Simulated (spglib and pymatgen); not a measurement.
Simulated powder pattern, Cu Kα, λ = 1.54184 Å (kinematic, ideal powder, no thermal factors, no anomalous dispersion; the 14 strongest lines at most, above 1 %, up to 2θ = 90°):

```
2θ (°)  I/Imax (%)
------  ----------
19.86           28
22.11           20
22.96           67
25.17           86
31.21           80
31.90           22
32.27           62
33.18           28
34.39           33
34.93          100
37.53           72
45.10           29
52.58           20
56.50           18
```

Q: To which candidate does the pattern belong?
A) Na2P3HO9, P-1 (No. 2), a = 6.7886 Å, b = 7.2691 Å, c = 7.8567 Å, α = 92.32°, β = 102.53°, γ = 90.00°
B) NaP4(RuO7)2, P1 (No. 1), a = 4.8576 Å, b = 7.0831 Å, c = 8.0412 Å, α = 91.12°, β = 92.64°, γ = 106.99°
C) Na2P3HO9, P-1 (No. 2), a = 7.1876 Å, b = 7.8895 Å, c = 7.9560 Å, α = 81.68°, β = 63.43°, γ = 76.89°
D) Na2PHO3, P2₁/c (No. 14), a = 5.1413 Å, b = 7.0758 Å, c = 10.8556 Å, α = γ = 90.00°, β = 115.82°

A: D, Na2PHO3, P2₁/c (No. 14), a = 5.1413 Å, b = 7.0758 Å, c = 10.8556 Å, α = γ = 90.00°, β = 115.82°

Other candidates: Na2P3HO9, DFT-relaxed, Materials Project mp-978284; Na2P3HO9, DFT-relaxed, Materials Project mp-1193174; NaP4(RuO7)2, DFT-relaxed, Materials Project mp-1220996.

Coordinates from mp-556699 of the Materials Project (computed, not measured). By spglib and pymatgen, symprec 0.01 Å.
